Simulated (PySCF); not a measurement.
Gas-phase reaction: 2 H₃SiSiCl₃ + 2 H₂O₂ = 2 SiCl₃OH + 4 H₂ + Si₂O₂

Energies from PySCF, thermal terms from the rigid-rotor harmonic-oscillator model, ideal gas at 1 bar. S°(298 K) at PBE0/def2-TZVP differs from the NASA 1993 table for H₂O₂ (-8 J/mol/K); whether the harmonic model or the table's entry is off was not settled. † marks an energy on the PBE0/def2-TZVP geometry and frequencies; other levels use their own. MP2 and CCSD(T) freeze the core. 6-31G* has spherical d functions here. All species are closed-shell singlets. B3LYP is the form with VWN-RPA correlation. No R ln 2 is added for the mirror-image form of H₂O₂. H₃SiSiCl₃, SiCl₃OH, Si₂O₂: computed as isolated molecules; such fragments, hydroxides, amides, oligomers or adducts are transient or little studied in the gas. MP2 isn't extrapolated to the basis-set limit; its ΔH°(298 K) is -850.2 kJ in def2-SVP and -950.7 kJ in def2-TZVPP. CCSD(T) isn't extrapolated to the basis-set limit. The harmonic model lacks anharmonicity and excited electronic states, which grow with temperature; levels with a mode under 35 cm⁻¹ are left out. Internal rotation in H₃SiSiCl₃, H₂O₂, SiCl₃OH is treated as a harmonic vibration of one conformer, which makes the entropy rough.

```tsv
level	ΔE electronic, kJ	ΔH°(298 K), kJ	ΔS°(298 K), J/K	ΔG°(2500 K), kJ
B3LYP/6-31G*	-770	-822	293	-1595
CCSD(T)/def2-SVP†	-743	-795	290	-1561
M06-2X/def2-TZVP†	-901	-953	290	-1719
MP2/def2-SVP†	-798	-850	290	-1616
PBE/def2-TZVP†	-754	-806	290	-1572
PBE0/def2-SVP†	-666	-717	290	-1483
LDA/def2-TZVP†	-743	-795	290	-1561
ωB97M-V/def2-TZVP†	-863	-915	290	-1681
```
ΔH° is lowest at M06-2X/def2-TZVP† and highest at PBE0/def2-SVP†. No reference value is set beside these.
